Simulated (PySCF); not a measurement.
Gas-phase reaction: 2 H = H2

Energies from PySCF, thermal terms from the rigid-rotor harmonic-oscillator model, ideal gas at 1 bar. 'Table' is the NASA 1993 thermochemical table (part measured, part estimated). † marks an energy on the PBE0/def2-TZVP geometry and frequencies; other levels use their own. Open shells (unrestricted): H (multiplicity 2); the rest are closed-shell singlets. The harmonic model lacks anharmonicity and excited electronic states, which grow with temperature; levels with a mode under 35 cm⁻¹ are left out.

```csv
level,"ΔH°(298 K), kJ",minus table,"ΔG°(1000 K), kJ"
table,-436.0,-,-331.0
M06-2X/def2-TZVP†,-429.3,6.7,-324.0
PBE0/def2-SVP†,-405.2,30.8,-299.9
PBE0/def2-TZVP,-413.4,22.6,-308.1
ωB97M-V/def2-TZVP†,-430.2,5.8,-324.9
ωB97X-V/def2-TZVP†,-427.1,8.9,-321.8
```
